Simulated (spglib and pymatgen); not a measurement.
Simulated powder pattern, Fe Kα, λ = 1.93735 Å (kinematic, ideal powder, no thermal factors, no anomalous dispersion; the 14 strongest lines at most, above 1 %, up to 2θ = 90°):

| 2θ (°) | I/Imax (%) |
|---|---|
| 29.56 | 23 |
| 30.02 | 9.5 |
| 43.09 | 20 |
| 44.42 | 100 |
| 44.75 | 45 |
| 51.95 | 9.5 |
| 52.17 | 30 |
| 53.02 | 48 |
| 67.82 | 7.9 |
| 71.12 | 24 |
| 72.07 | 8.5 |
| 75.68 | 8.1 |
| 76.72 | 6.2 |
| 89.05 | 13 |

Problem. Which structure gives this pattern?
(A) ErZn2, Imma (No. 74), a = 4.4060 Å, b = 6.9451 Å, c = 7.4809 Å, α = β = γ = 90.00°
(B) ZnO, P6₃mc (No. 186), a = b = 3.2373 Å, c = 5.2221 Å, α = β = 90.00°, γ = 120.00°
(C) ZnSe, F-43m (No. 216), a = b = c = 5.6649 Å, α = β = γ = 90.00°
(D) ZnS, P3m1 (No. 156), a = b = 3.8063 Å, c = 24.9110 Å, α = β = 90.00°, γ = 120.00°

Solution. A, ErZn2, Imma (No. 74), a = 4.4060 Å, b = 6.9451 Å, c = 7.4809 Å, α = β = γ = 90.00°

Other candidates: ZnSe, DFT-relaxed, Materials Project mp-1190; ZnS, DFT-relaxed, Materials Project mp-556005; ZnO, DFT-relaxed, Materials Project mp-2133.

Coordinates from mp-1025096 of the Materials Project (computed, not measured). Worked out with spglib and pymatgen to 0.01 Å.
